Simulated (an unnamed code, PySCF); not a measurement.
Breaking a bond: GeH, doublet.

- UHF/LANL2DZ = PySCF 2.14.0 with unrestricted Hartree-Fock/LANL2DZ, with its core potentials past Ne
- ROCCSDT(Q) = CCSDT(Q)/B on ROHF/aug-cc-pVDZ, cores with 3d frozen (unnamed code)
- MRCISD+Q = FIC MRCISD+Q on CASSCF(5,5)/aug-cc-pVDZ, cores with 3d frozen run with the unnamed code
- UCCSDT = CCSDT on UHF/aug-cc-pVDZ, cores with 3d frozen (unnamed code)

Energies are in kJ/mol, each relative to the lowest point of its own curve near equilibrium.

```csv
R / Å,UHF/LANL2DZ,ROCCSDT(Q),MRCISD+Q,UCCSDT
1.18,227.7,233.7,232.9,233.7
1.28,113.9,115.6,115.1,115.6
1.35,63.5,64.0,63.7,64.0
1.44,23.8,23.8,23.7,23.8
1.52,5.9,6.0,5.9,6.0
1.55,2.5,2.6,2.5,2.6
1.60,0.0,0.0,0.0,0.0
1.65,___,0.7,0.7,0.7
1.67,___,1.7,1.7,1.7
1.76,11.8,10.6,10.6,10.6
1.88,33.3,29.9,29.9,30.0
1.97,53.0,47.6,47.6,47.7
2.12,85.6,79.6,79.4,79.7
2.43,128.2,143.3,142.9,143.7
2.65,___,180.8,180.1,181.2
2.87,___,209.7,208.8,210.3
3.20,159.3,—,236.6,238.6
3.60,___,—,252.5,254.9
3.92,___,—,257.9,260.3
4.37,164.4,—,260.9,263.1
4.86,164.7,—,262.0,264.0
5.65,164.9,—,262.4,264.3
6.42,164.9,—,262.6,264.4
```

Task: Complete the blanks.

Result: 
- 1.65, UHF/LANL2DZ: 0.9
- 1.67, UHF/LANL2DZ: 2.0
- 2.65, UHF/LANL2DZ: 143.6
- 2.87, UHF/LANL2DZ: 152.5
- 3.60, UHF/LANL2DZ: 162.6
- 3.92, UHF/LANL2DZ: 163.7

Dashes: no converged value, or the column stops at the first point that the program doubted or that broke a chosen test of continuity, which isn't proof of a fault.

The unrestricted determinant behind UHF/LANL2DZ is spin-contaminated at 2.12 to 6.42 Å (<S²> up to 1.7, against 0.75 for a pure doublet). The T1 diagnostic of CCSD on the restricted reference of ROCCSDT(Q) exceeds 0.045 at 2.65 to 2.87 Å. The unrestricted determinant behind UCCSDT is spin-contaminated at 2.12 to 6.42 Å (<S²> up to 1.8, against 0.75 for a pure doublet).
